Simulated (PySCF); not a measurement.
Gas-phase reaction: Mo₂O₆ + 2 Cl₂ ⇌ 2 MoO₂Cl₂ + O₂

Method: PySCF energies plus ideal-gas RRHO corrections (1 bar). † marks an energy on the PBE0/def2-TZVP geometry and frequencies. MP2 freezes the core. Open shells (unrestricted): O₂ (multiplicity 3); the rest are closed-shell singlets. B3LYP is the form with VWN-RPA correlation. Mo: scalar-relativistic def2 core potential, no spin-orbit coupling. MP2 isn't extrapolated to the basis-set limit; its ΔH°(298 K) is -208.0 kJ in def2-SVP and -138.9 kJ in def2-TZVPP. The harmonic model lacks anharmonicity and excited electronic states, which grow with temperature; levels with a mode under 35 cm⁻¹ are left out. Soft modes under 120 cm⁻¹ make the harmonic entropy rough for Mo₂O₆, MoO₂Cl₂.

```csv
level,"ΔE electronic, kJ","ΔH°(298 K), kJ","ΔS°(298 K), J/K","ΔG°(1400 K), kJ"
B3LYP/def2-TZVP†,-130,-131,53,-203
M06-2X/def2-TZVP†,-116,-116,53,-188
MP2/def2-TZVPP†,-138,-139,53,-211
PBE/def2-TZVP†,-126,-127,53,-199
PBE0/def2-QZVP†,-128,-128,53,-200
LDA/def2-TZVP†,-83,-83,53,-155
ωB97M-V/def2-TZVP†,-110,-110,53,-182
```
ΔH° is lowest at MP2/def2-TZVPP† and highest at LDA/def2-TZVP†. No reference value is set beside these.
